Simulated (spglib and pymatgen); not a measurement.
Simulated powder pattern, Cu Kα1, λ = 1.54056 Å (kinematic, ideal powder, no thermal factors, no anomalous dispersion; the 14 strongest lines at most, above 1 %, up to 2θ = 90°):

```json
[
 {"2θ (°)": "15.42", "I/Imax (%)": "37"},
 {"2θ (°)": "20.15", "I/Imax (%)": "38"},
 {"2θ (°)": "23.35", "I/Imax (%)": "22"},
 {"2θ (°)": "27.09", "I/Imax (%)": "100"},
 {"2θ (°)": "27.95", "I/Imax (%)": "78"},
 {"2θ (°)": "30.43", "I/Imax (%)": "46"},
 {"2θ (°)": "30.47", "I/Imax (%)": "56"},
 {"2θ (°)": "31.22", "I/Imax (%)": "70"},
 {"2θ (°)": "31.69", "I/Imax (%)": "42"},
 {"2θ (°)": "41.24", "I/Imax (%)": "21"},
 {"2θ (°)": "44.49", "I/Imax (%)": "49"},
 {"2θ (°)": "45.67", "I/Imax (%)": "40"},
 {"2θ (°)": "51.65", "I/Imax (%)": "19"},
 {"2θ (°)": "54.08", "I/Imax (%)": "21"}
]
```

**Question.** Which structure gives this pattern?
A. La2Si3Rh, P6/mmm (No. 191), a = b = 8.2880 Å, c = 4.3684 Å, α = β = 90.00°, γ = 120.00°
B. La2ScSi2, P4/mbm (No. 127), a = b = 7.4770 Å, c = 4.5714 Å, α = β = γ = 90.00°
C. Er2SiO5, P2₁/c (No. 14), a = 9.0190 Å, b = 6.6897 Å, c = 6.6138 Å, α = γ = 90.00°, β = 103.49°
D. La2SiO5, P2₁/c (No. 14), a = 9.2998 Å, b = 7.5701 Å, c = 7.0123 Å, α = γ = 90.00°, β = 108.76°

**Answer.** D, La2SiO5, P2₁/c (No. 14), a = 9.2998 Å, b = 7.5701 Å, c = 7.0123 Å, α = γ = 90.00°, β = 108.76°

Other candidates: La2Si3Rh, DFT-relaxed, Materials Project mp-1211323; Er2SiO5, DFT-relaxed, Materials Project mp-16993; La2ScSi2, DFT-relaxed, Materials Project mp-1205647.

Coordinates from mp-5152 of the Materials Project (computed, not measured). (spglib and pymatgen; tolerance 0.01 Å.)
